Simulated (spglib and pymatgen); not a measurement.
**Zr5Al3 in P6₃/mcm**

Space group P6₃/mcm (No. 193); a = b = 8.345 Å, c = 5.542 Å, α = β = 90.00°, γ = 120.00°

| atom | site | symmetry | x | y | z |
|---|---|---|---|---|---|
| Zr | 4d | 3.2 | 0.3333 | 0.6667 | 0.0000 |
| Zr | 6g | m2m | 0.2389 | 0.2389 | 0.7500 |
| Al | 6g | m2m | 0.3930 | 0.3930 | 0.2500 |

**Question.** Do the factor-group analysis of the Γ-point phonons.

**Answer.** Point group 6/mmm, 16 atoms in the primitive cell, 48 modes. Γ = 2A1g + 3A2g + B1g + 2B2g + 3E1g + 5E2g + 3A2u + 3B1u + 2B2u + 5E1u + 3E2u. Acoustic: A2u + E1u. IR active: 2A2u + 4E1u. Raman active: 2A1g + 3E1g + 5E2g. Silent: 3A2g + B1g + 2B2g + 3B1u + 2B2u + 3E2u. (Labels as in phonopy's character tables, standard setting.)

Coordinates from mp-2044 of the Materials Project (computed, not measured). (spglib and pymatgen; tolerance 0.01 Å.)
